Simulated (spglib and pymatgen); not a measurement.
**PrRhO$_{3}$ in Pnma**

Space group Pnma (No. 62); a = 5.827 Å, b = 7.844 Å, c = 5.405 Å, α = β = γ = 90.00°

```json
[
 {"atom": "Pr", "site": "4c", "symmetry": ".m.", "x": "0.0728", "y": "0.7500", "z": "0.0222"},
 {"atom": "Rh", "site": "4b", "symmetry": "-1", "x": "0.0000", "y": "0.0000", "z": "0.5000"},
 {"atom": "O", "site": "8d", "symmetry": "1", "x": "0.1976", "y": "0.0509", "z": "0.8119"},
 {"atom": "O", "site": "4c", "symmetry": ".m.", "x": "0.0300", "y": "0.2500", "z": "0.3963"}
]
```

Question: Expand the sites to the full conventional cell.

Answer: 20 atoms, in fractional coordinates:

```
atom       x       y       z
----  ------  ------  ------
Pr    0.0728  0.7500  0.0222
Pr    0.4272  0.2500  0.5222
Pr    0.5728  0.7500  0.4778
Pr    0.9272  0.2500  0.9778
Rh    0.0000  0.0000  0.5000
Rh    0.0000  0.5000  0.5000
Rh    0.5000  0.0000  0.0000
Rh    0.5000  0.5000  0.0000
O     0.1976  0.0509  0.8119
O     0.1976  0.4491  0.8119
O     0.3024  0.5509  0.3119
O     0.3024  0.9491  0.3119
O     0.6976  0.0509  0.6881
O     0.6976  0.4491  0.6881
O     0.8024  0.5509  0.1881
O     0.8024  0.9491  0.1881
O     0.0300  0.2500  0.3963
O     0.4700  0.7500  0.8963
O     0.5300  0.2500  0.1037
O     0.9700  0.7500  0.6037
```

The structure is the DFT-relaxed one (GGA, GGA+U or r2SCAN) of Materials Project entry mp-4789. By spglib and pymatgen, symprec 0.01 Å.
